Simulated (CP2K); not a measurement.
## Several settings converged on a (100) slab of SiO2 (cut from a parent of space group no. 136; 6 atoms in the cell)

```
O2Si
1.0
    4.19254     0.00000     0.00000
    0.00000     2.67801     0.00000
    0.00000     0.00000    17.72290
Si O
2 4
Direct
  0.00000   0.00000   0.55914
  0.50000   0.50000   0.44086
  0.30600   0.00000   0.39497
  0.19400   0.50000   0.51324
  0.80600   0.50000   0.60503
  0.69400   0.00000   0.48675
```

Base method: PBE, GPW, DZVP-MOLOPT-SR-GTH basis, GTH-PBE potentials (GTH_POTENTIALS) (CP2K).

Base settings: CUTOFF = 450 Ry; REL_CUTOFF = 60 Ry; SMEAR/METHOD = FERMI_DIRAC; ELECTRONIC_TEMPERATURE = 232.09 K; KPOINTS/SCHEME = MONKHORST-PACK 3 4 1; GAMMA_CENTERED = T; XC_FUNCTIONAL = PBE; Si/BASIS_SET = DZVP-MOLOPT-SR-GTH; Si/POTENTIAL = GTH-PBE-q4; O/BASIS_SET = DZVP-MOLOPT-SR-GTH.

**The vacuum**

The mesh stays at the base's, so the ladder's end is converged at best in this setting alone.

Only quantities that move along the ladder and can be compared are tabulated; forces are left out, as grid noise moves with the cell; the gap is left out on so coarse a mesh.

```tsv
vacuum between outermost atoms (Å)	free energy less the last step's (meV/atom)
3.0	-9.04
4.0	-1.98
5.0	0.88
6.0	1.88
7.0	0.18
8.0	0.11
10.0	0.95
12.0	1.29
14.0	0.63
17.0	0.44
20.0	0.34
25.0	1.19
30.0	0.00
```

Smallest vacuum between outermost atoms (Å) that holds the free energy within 5 meV/atom of the last step, with all finer ones: 4.0; the step before is off by 9.0 meV/atom.

**The k-point mesh**

Moved along: GAMMA_CENTERED.

Only quantities that move along the ladder and can be compared are tabulated.

```tsv
KPOINTS/SCHEME	free energy less the last step's (meV/atom)	largest difference of a force vector from the last step's (eV/Å)	gap on the mesh (eV)
MONKHORST-PACK 2 2 1	188.99	0.598	3.368
MONKHORST-PACK 2 3 1	25.28	0.095	3.423
MONKHORST-PACK 3 4 1	4.74	0.032	3.434
MONKHORST-PACK 3 5 1	1.14	0.009	3.434
MONKHORST-PACK 4 6 1	0.27	0.003	3.417
MONKHORST-PACK 4 7 1	0.09	0.001	3.423
MONKHORST-PACK 5 8 1	0.02	0.000	3.433
MONKHORST-PACK 6 9 1	0.01	0.000	3.426
MONKHORST-PACK 7 10 1	0.00	0.000	3.422
MONKHORST-PACK 8 12 1	0.00	0.000	3.417
MONKHORST-PACK 9 14 1	0.00	0.000	3.420
MONKHORST-PACK 11 17 1	0.00	0.000	3.419
MONKHORST-PACK 13 20 1	0.00	0.000	3.417
MONKHORST-PACK 15 23 1	0.00	0.000	3.417
```

Coarsest KPOINTS/SCHEME that holds the forces within 0.02 eV/Å of the last step, with all finer ones: MONKHORST-PACK 3 5 1; the step before is off by 0.032 eV/Å.

Coarsest KPOINTS/SCHEME that holds the free energy within 0.5 meV/atom of the last step, with all finer ones: MONKHORST-PACK 4 6 1; the step before is off by 1.1 meV/atom.

The gap on the mesh jumps up and down from mesh to mesh; it is no smooth measure of convergence.

**The cutoff of the density grid**

The mesh stays at the base's, so the ladder's end is converged at best in this setting alone.

Only quantities that move along the ladder and can be compared are tabulated; the gap is left out on so coarse a mesh.

```csv
CUTOFF,free energy less the last step's (meV/atom),largest difference of a force vector from the last step's (eV/Å)
270 Ry,-4.23,0.405
320 Ry,-2.81,0.348
380 Ry,-0.40,0.153
450 Ry,-0.19,0.129
540 Ry,-0.11,0.090
680 Ry,-0.20,0.062
900 Ry,0.00,0.000
```

Coarsest CUTOFF that holds the free energy within 0.5 meV/atom of the last step, with all finer ones: 380 Ry; the step before is off by 2.8 meV/atom.

Coarsest CUTOFF that holds the forces within 0.02 eV/Å: not settled: the last two steps still differ by 0.062 eV/Å, over half the tolerance, so the ladder does not show it.

On the base run: the starting cell has typed, rounded lattice constants, without a prior relaxation at this level. The slab is cut from that crystal, and its faces are unrelaxed. Its lattice was rescaled by up to half a per cent. Spin polarisation is off, though cut faces can carry moments; a gap of a slab can lie between surface states. Values carry the incompleteness of an atom-centred basis. In the base run, forces exceed 1 eV/Å.

Left out of this page: 1 run of the series unsound by tests on forces, stress, charge or solver warnings.
